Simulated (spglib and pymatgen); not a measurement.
# Sr(As2Rh3)2 structure problem

Space group P-6m2 (No. 187); a = 7.252 Å, b = 7.252 Å, c = 3.836 Å, α = 90.00°, β = 90.00°, γ = 120.00°

```csv
atom,site,symmetry,x,y,z
Sr,1a,-6m2,0.0000,0.0000,0.0000
As,3k,mm2,0.3815,0.1907,0.5000
As,1c,-6m2,0.3333,0.6667,0.0000
Rh,3k,mm2,0.2022,0.4045,0.5000
Rh,3j,mm2,0.5347,0.0694,0.0000
```

Question: List the spots of the zero-order Laue zone for the beam along [101].

Answer: one of each Friedel pair, out to 0.67 1/Å (kinematic intensities, thin crystal, no double diffraction; above 0.5 % of the strongest):

```
hkl      g (1/Å)  d (Å)  I (%)
-------  -------  -----  -----
010        0.159  6.280    5.9
1 0 -1     0.305  3.273    4.9
1 -1 -1    0.305  3.273    4.9
020        0.318  3.140    6.5
1 1 -1     0.380  2.635     48
1 -2 -1    0.380  2.635     48
030        0.478  2.093     92
1 2 -1     0.495  2.018     89
1 -3 -1    0.495  2.018     89
2 0 -2     0.611  1.637    2.0
2 -2 -2    0.611  1.637    2.0
1 3 -1     0.631  1.586     14
1 -4 -1    0.631  1.586     14
040        0.637  1.570     10
2 1 -2     0.670  1.492     31
2 -3 -2    0.670  1.492     31
```

Coordinates from mp-16045 of the Materials Project (computed, not measured). (spglib and pymatgen; tolerance 0.01 Å.)
